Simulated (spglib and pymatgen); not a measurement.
**V$_{3}$Zn$_{2}$N structure problem**

```cif
data_N4V12Zn8
_chemical_formula_sum 'V12 Zn8 N4'
_space_group_name_H-M_alt 'P4132'
_space_group_IT_number 213
_space_group_name_Hall 'P 4bd 2ab 3'
_cell_length_a 6.57806
_cell_length_b 6.57806
_cell_length_c 6.57806
_cell_angle_alpha 90.000
_cell_angle_beta 90.000
_cell_angle_gamma 90.000
loop_
_atom_site_label
_atom_site_type_symbol
_atom_site_symmetry_multiplicity
_atom_site_Wyckoff_symbol
_atom_site_fract_x
_atom_site_fract_y
_atom_site_fract_z
_atom_site_occupancy
V1 V 12 d 0.12500 0.21292 0.46292 1
Zn1 Zn 8 c 0.07262 0.07262 0.07262 1
N1 N 4 a 0.37500 0.37500 0.37500 1
```

Problem. List the strongest reflections for neutron radiation (λ = 1.5401 Å).

Solution. Simulated powder pattern, neutron, λ = 1.5401 Å (kinematic, ideal powder, no thermal factors, coherent scattering alone; the 30 strongest lines at most, above 1 %, up to 2θ = 90°):

```csv
2θ (°),I/Imax (%),hkl
30.35,100,(210)
33.33,75,(211)
38.67,8.3,(220)
41.12,15,(221)
45.69,31,(311)
47.85,2.2,(222)
51.95,76,(321)
55.84,16,(400)
57.72,28,(410)+(322)
59.56,13,(330)+(411)
61.36,22,(331)
64.88,35,(421)
66.61,2.2,(332)
71.65,6.5,(430)
73.30,36,(431)+(510)
74.93,16,(333)+(511)
78.16,66,(520)+(432)
79.76,12,(521)
82.94,14,(440)
84.52,1.6,(441)+(522)
86.09,5.6,(433)
87.67,4.4,(531)
89.24,16,(442)
```

Structure: Materials Project mp-1191068, relaxed with DFT. Worked out with spglib and pymatgen to 0.01 Å.
